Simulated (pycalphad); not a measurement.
An equivalent pycalphad script:

```python
from pycalphad import Database, equilibrium, calculate, variables as v
import numpy as np
db = Database('COST507.tdb')
comps = ['ZN', 'AL', 'VA']
phases = ['FCC_A1', 'HCP_ZN', 'LIQUID']
eq = equilibrium(db, comps, phases, {v.X('AL'): 0.0037, v.T: np.arange(850, 299, -10), v.P: 101325, v.N: 1}, output=['HM', 'SM'])
```

CALPHAD calculation (pycalphad, COST 507 light-alloy database (1999)), 1 atm. The data set is of 1999 and partly superseded. Amounts are mole fractions of atoms. Kinetics are ignored, which matters at the lower temperatures.

Results at three of the temperatures:

```
T = 630.00 K, P = 101325 Pa, N = 1 mol of atoms
G = -29921 J/mol, H = 9050 J/mol, S = 61.86 J/(mol K)  (SER reference)
chemical potentials (J/mol): Zn -29911, Al -32640
phase             fraction      x(Zn)      x(Al)
HCP_ZN              1.0000     0.9963     0.0037
```

```
T = 620.00 K, P = 101325 Pa, N = 1 mol of atoms
G = -29305 J/mol, H = 8762 J/mol, S = 61.40 J/(mol K)  (SER reference)
chemical potentials (J/mol): Zn -29296, Al -31590
phase             fraction      x(Zn)      x(Al)
HCP_ZN              1.0000     0.9963     0.0037
```

```
T = 440.00 K, P = 101325 Pa, N = 1 mol of atoms
G = -19067 J/mol, H = 3782 J/mol, S = 51.93 J/(mol K)  (SER reference)
chemical potentials (J/mol): Zn -19088, Al -13542
phase             fraction      x(Zn)      x(Al)
HCP_ZN              1.0000     0.9963     0.0037
```

Changes of the phase set, refined by bisection:

```
T (K)     phases above     phases below
-----  ---------------  ---------------
691.3           LIQUID  HCP_ZN + LIQUID
688.3  HCP_ZN + LIQUID           HCP_ZN
436.0           HCP_ZN  FCC_A1 + HCP_ZN
```

FCC_A1 is fcc; HCP_ZN is hcp (Zn).
